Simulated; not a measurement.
This triplet is an excited state, 1.97 eV above the relaxed singlet at the level frozen-core CCSD(T)/cc-pVTZ // B3LYP-D3(BJ)/def2-TZVP.

All values below come from an electronic-structure code with B3LYP-D3(BJ)/def2-TZVP. No frequencies were computed at this level.

Input for the program:
```yaml
crystal:
  periodic: [false, false, false]
  atoms:
    - { symbol: C, position_ang: [-1.114228, 0.090684, -0.337247] }
    - { symbol: Ge, position_ang: [0.609745, -1.125337, 0.066671] }
    - { symbol: O, position_ang: [1.996515, -0.099697, -0.50655] }
    - { symbol: H, position_ang: [-1.975085, -0.53622, -0.168222] }
    - { symbol: H, position_ang: [-1.06681, 0.928646, 0.34298] }
    - { symbol: H, position_ang: [-1.005724, 0.389712, -1.368641] }
    - { symbol: H, position_ang: [2.555579, 0.352209, 0.122989] }
basis:
  gaussian: { orbitals: def2-tzvp }
hamiltonian:
  xc: b3lyp
  dispersion: d3bj
relax:
  max_steps: 150
magnetization:
  spin_polarized: true
  initial_magnetization: 2
```

Output:

```
Functional definition: B3LYP
896 factors; their error is unknown
mean field evaluation 1: about -59656.4438 eV, gradient 5.5e1 eV
mean field evaluation 2: about -59612.6118 eV, gradient 1.1e2 eV
mean field evaluation 4: about -59667.7148 eV, gradient 1.0e1 eV
mean field evaluation 8: about -59668.2314 eV, gradient 2.1e-1 eV
mean field evaluation 16: about -59668.4426 eV, gradient 3.1e-4 eV
mean field -59668.44261384 eV, -2192.7748213354 hartree, gradient 2.8e-5 eV, S^2 2.005464; 0 other end points of the search recorded, 0 dependent functions left out
reference -59668.44283789 eV, -2192.7748295692 hartree; 26, 24 occupied and 108, 110 virtual orbitals, 896 factors
relax step   1: F+E_penalty+E_count = -59668.64158294 eV  Δ(F+E_penalty+E_count) = +0.000e0 eV  max|allowed force component| = 6.921e-1 eV/Å  Δτ_max = 0.0000 Å  (32 SCF iters, accepted)
these checks for a lower state are left out or cut short: starts, cluster_reference, orbital_swaps, neighbouring_geometries, increment
896 factors; their error is unknown
mean field -59668.49070831 eV, -2192.7765887749 hartree, gradient 2.8e-5 eV, S^2 2.004584; 0 other end points of the search recorded, 0 dependent functions left out
reference -59668.49093212 eV, -2192.7765969995 hartree; 26, 24 occupied and 108, 110 virtual orbitals, 896 factors
relax step   2: F+E_penalty+E_count = -59668.68864483 eV  Δ(F+E_penalty+E_count) = -4.706e-2 eV  max|allowed force component| = 5.764e-1 eV/Å  Δτ_max = 0.1115 Å  (35 SCF iters, accepted)
these checks for a lower state are left out or cut short: starts, cluster_reference, orbital_swaps, neighbouring_geometries, increment
896 factors; their error is unknown
mean field evaluation 32: about -59668.5112 eV, gradient 2.4e-5 eV
mean field -59668.51122279 eV, -2192.7773426678 hartree, gradient 2.4e-5 eV, S^2 2.004102; 0 other end points of the search recorded, 0 dependent functions left out
reference -59668.51144633 eV, -2192.7773508830 hartree; 26, 24 occupied and 108, 110 virtual orbitals, 896 factors
relax step   3: F+E_penalty+E_count = -59668.70955825 eV  Δ(F+E_penalty+E_count) = -2.091e-2 eV  max|allowed force component| = 3.120e-1 eV/Å  Δτ_max = 0.0434 Å  (35 SCF iters, accepted)
these checks for a lower state are left out or cut short: starts, cluster_reference, orbital_swaps, neighbouring_geometries, increment
896 factors; their error is unknown
mean field -59668.52026118 eV, -2192.7776748227 hartree, gradient 2.1e-5 eV, S^2 2.003771; 0 other end points of the search recorded, 0 dependent functions left out
reference -59668.52048496 eV, -2192.7776830465 hartree; 26, 24 occupied and 108, 110 virtual orbitals, 896 factors
relax step   4: F+E_penalty+E_count = -59668.71878555 eV  Δ(F+E_penalty+E_count) = -9.227e-3 eV  max|allowed force component| = 1.203e-1 eV/Å  Δτ_max = 0.0314 Å  (36 SCF iters, accepted)
these checks for a lower state are left out or cut short: starts, cluster_reference, orbital_swaps, neighbouring_geometries, increment
896 factors; their error is unknown
mean field -59668.51976064 eV, -2192.7776564283 hartree, gradient 2.4e-5 eV, S^2 2.003847; 0 other end points of the search recorded, 0 dependent functions left out
reference -59668.51998403 eV, -2192.7776646375 hartree; 26, 24 occupied and 108, 110 virtual orbitals, 896 factors
relax step   5: F+E_penalty+E_count = -59668.71829413 eV  Δ(F+E_penalty+E_count) = +4.914e-4 eV  max|allowed force component| = 1.526e-1 eV/Å  Δτ_max = 0.0294 Å  (33 SCF iters, rejected (line search))
these checks for a lower state are left out or cut short: starts, cluster_reference, orbital_swaps, neighbouring_geometries, increment
896 factors; their error is unknown
mean field -59668.52130607 eV, -2192.7777132217 hartree, gradient 1.4e-5 eV, S^2 2.003827; 0 other end points of the search recorded, 0 dependent functions left out
reference -59668.52152971 eV, -2192.7777214404 hartree; 26, 24 occupied and 108, 110 virtual orbitals, 896 factors
relax step   6: F+E_penalty+E_count = -59668.71986360 eV  Δ(F+E_penalty+E_count) = -1.078e-3 eV  max|allowed force component| = 8.253e-3 eV/Å  Δτ_max = 0.0146 Å  (34 SCF iters, accepted)
896 factors; their error is unknown
mean field evaluation 64: about -59668.3103 eV, gradient 1.7e-1 eV
mean field -59668.52130607 eV, -2192.7777132217 hartree, gradient 3.9e-5 eV, S^2 2.003827; 1 other end points of the search recorded, 0 dependent functions left out
reference -59668.52152971 eV, -2192.7777214404 hartree; 26, 24 occupied and 108, 110 virtual orbitals, 896 factors
Total energy: -59668.72008724 eV, -2192.7850182950 hartree
Atom 0 at    -1.107543     0.080385    -0.333585 Å, force    -0.005047     0.008253    -0.002330 eV/Å
Atom 1 at     0.591878    -0.993083     0.014133 Å, force     0.007755     0.001340    -0.002802 eV/Å
Atom 2 at     2.074726    -0.103917    -0.540125 Å, force    -0.002038    -0.000199     0.007078 eV/Å
Atom 3 at    -1.953554    -0.569766    -0.128707 Å, force     0.004155     0.000683     0.000398 eV/Å
Atom 4 at    -1.101000     0.944545     0.326497 Å, force     0.001793    -0.003877    -0.002511 eV/Å
Atom 5 at    -1.074611     0.368540    -1.382077 Å, force    -0.001278    -0.003090     0.003940 eV/Å
Atom 6 at     2.570097     0.273293     0.195845 Å, force    -0.005340    -0.003110    -0.003773 eV/Å
Dipole moment:    -0.236797     0.148165     0.249050 e Å
```

Cost: about 27 core-seconds (a rough figure).
